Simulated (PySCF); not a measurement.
Gas-phase reaction: 2 InHCl2 + 3 H + N = InCl3.NH3 + InH2Cl

Computed with PySCF and rigid-rotor harmonic-oscillator thermochemistry at 1 bar. † marks an energy on the PBE0/def2-TZVP geometry and frequencies; other levels use their own. MP2 and CCSD(T) freeze the core. Open shells (unrestricted): H (multiplicity 2), N (multiplicity 4); the rest are closed-shell singlets. In: scalar-relativistic def2 core potential, no spin-orbit coupling. Adducts (InCl3.NH3) have no counterpoise correction, and HF, PBE, BLYP, B3LYP and PBE0 lack dispersion. InHCl2, InCl3.NH3, InH2Cl: computed as isolated molecules; such fragments, hydroxides, amides, oligomers or adducts are transient or little studied in the gas. MP2 isn't extrapolated to the basis-set limit; its ΔH°(298 K) is -1186.5 kJ in def2-SVP and -1237.7 kJ in def2-TZVPP. CCSD(T) isn't extrapolated to the basis-set limit. The harmonic model lacks anharmonicity and excited electronic states, which grow with temperature; levels with a mode under 35 cm⁻¹ are left out. Soft modes under 120 cm⁻¹ make the harmonic entropy rough for InHCl2, InCl3.NH3.

ΔH° and ΔS° at 298 K: BLYP/def2-TZVP† -1245 kJ, -440 J/K; CCSD(T)/def2-SVP† -1192 kJ, -440 J/K; HF/def2-TZVP† -847 kJ, -440 J/K; M06-2X/def2-TZVP† -1264 kJ, -440 J/K; MP2/def2-TZVPP† -1238 kJ, -440 J/K; PBE/def2-SVP -1275 kJ, -440 J/K.

**Question.** With the heat capacities included, give log10 K (1 bar) at 600, 1200, 1400, 1600, 1800 K from BLYP/def2-TZVP†, CCSD(T)/def2-SVP†, HF/def2-TZVP†, M06-2X/def2-TZVP†, MP2/def2-TZVPP†, PBE/def2-SVP.

**Answer.** 
```
T (K)  BLYP/def2-TZVP†  CCSD(T)/def2-SVP†  HF/def2-TZVP†  M06-2X/def2-TZVP†  MP2/def2-TZVPP†  PBE/def2-SVP
-----  ---------------  -----------------  -------------  -----------------  ---------------  ------------
600               85.1               80.4           50.4               86.7             84.4          87.6
1200              30.2               27.9           12.9               31.0             29.9          31.5
1400              22.3               20.3            7.5               23.0             22.1          23.5
1600              16.4               14.7            3.4               17.0             16.2          17.4
1800              11.8               10.3            0.3               12.4             11.6          12.7
```
